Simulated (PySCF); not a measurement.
Gas-phase reaction: 3 (CH3)3SiF + CH3F ⇌ 2 (CH3)3SiH + SiF4 + C4H10 (isobutane)

Computed with PySCF (xtb for GFN2) and rigid-rotor harmonic-oscillator thermochemistry at 1 bar. † marks an energy on the PBE0/def2-TZVP geometry and frequencies; other levels use their own. MP2 freezes the core. 6-31G* has spherical d functions here. All species are closed-shell singlets. MP2 isn't extrapolated to the basis-set limit; its ΔH°(298 K) is -112.8 kJ in def2-SVP and -112.6 kJ in def2-TZVPP. The harmonic model lacks anharmonicity and excited electronic states, which grow with temperature; levels with a mode under 35 cm⁻¹ are left out. Internal rotation in (CH3)3SiF, (CH3)3SiH, C4H10 (isobutane) is treated as a harmonic vibration of one conformer, which makes the entropy rough.

ΔH° and ΔS° at 298 K: BLYP/def2-TZVP† -76 kJ, -41 J/K; GFN2-xTB -205 kJ, -60 J/K; HF/6-31G* -102 kJ, -40 J/K; MP2/def2-TZVPP† -113 kJ, -41 J/K; PBE/def2-SVP -62 kJ, -42 J/K; ωB97M-V/def2-TZVP† -85 kJ, -41 J/K.

Problem. With the heat capacities included, give log10 K (1 bar) at 600, 800, 1000, 1400, 2000 K from BLYP/def2-TZVP†, GFN2-xTB, HF/6-31G*, MP2/def2-TZVPP†, PBE/def2-SVP, ωB97M-V/def2-TZVP†.

Solution. 
```
T (K)  BLYP/def2-TZVP†  GFN2-xTB  HF/6-31G*  MP2/def2-TZVPP†  PBE/def2-SVP  ωB97M-V/def2-TZVP†
-----  ---------------  --------  ---------  ---------------  ------------  ------------------
600                4.3      14.6        6.6              7.5           3.1                 5.1
800                2.5      10.0        4.3              4.9           1.6                 3.1
1000               1.5       7.3        2.9              3.4           0.7                 1.9
1400               0.2       4.2        1.3              1.6          -0.3                 0.6
2000              -0.7       1.9        0.1              0.3          -1.0                -0.5
```
